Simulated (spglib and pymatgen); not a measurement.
Space group R-3m, hexagonal axes (No. 166); a = b = 3.9301 Å, c = 19.7647 Å, α = β = 90.00°, γ = 120.00°

```tsv
atom	site	symmetry	x	y	z
Na	3b	-3m	0.0000	0.0000	0.5000
Er	3a	-3m	0.0000	0.0000	0.0000
S	6c	3m	0.0000	0.0000	0.2578
```

Q: List the strongest reflections for Cu Kα radiation (λ = 1.54184 Å).

A: Simulated powder pattern, Cu Kα, λ = 1.54184 Å (kinematic, ideal powder, no thermal factors, no anomalous dispersion; the 30 strongest lines at most, above 1 %, up to 2θ = 90°):

```
2θ (°)  I/Imax (%)                    hkl
------  ----------  ---------------------
13.44           88                 (0003)
26.58           46             (1 0 -1 1)
27.07           12                 (0006)
27.72           33             (0 1 -1 2)
31.93          100             (1 0 -1 4)
34.78           19             (0 1 -1 5)
41.56           20             (1 0 -1 7)
45.36           36             (0 1 -1 8)
46.20           35             (1 1 -2 0)
48.33           23             (1 1 -2 3)
53.62          6.7            (1 0 -1 10)
54.09          7.0             (0 2 -2 1)
54.36           12             (1 1 -2 6)
54.73          5.7             (2 0 -2 2)
55.82          6.1             (0 0 0 12)
57.26           18             (0 2 -2 4)
58.05          8.6            (0 1 -1 11)
59.10          4.5             (2 0 -2 5)
63.53          6.1             (1 1 -2 9)
63.87          5.7             (0 2 -2 7)
66.74           11             (2 0 -2 8)
73.82          5.7             (2 1 -3 1)
75.28           15            (1 1 -2 12)
76.52           15             (2 1 -3 4)
82.38          5.8             (2 1 -3 7)
83.20          5.4            (1 0 -1 16)
85.01           11             (1 2 -3 8)
85.61          5.9             (3 0 -3 0)
87.18          4.5  (3 0 -3 3)+(0 3 -3 3)
89.57          6.2            (1 1 -2 15)
```

The structure is the DFT-relaxed one (GGA, GGA+U or r2SCAN) of Materials Project entry mp-3613. (spglib and pymatgen; tolerance 0.01 Å.)
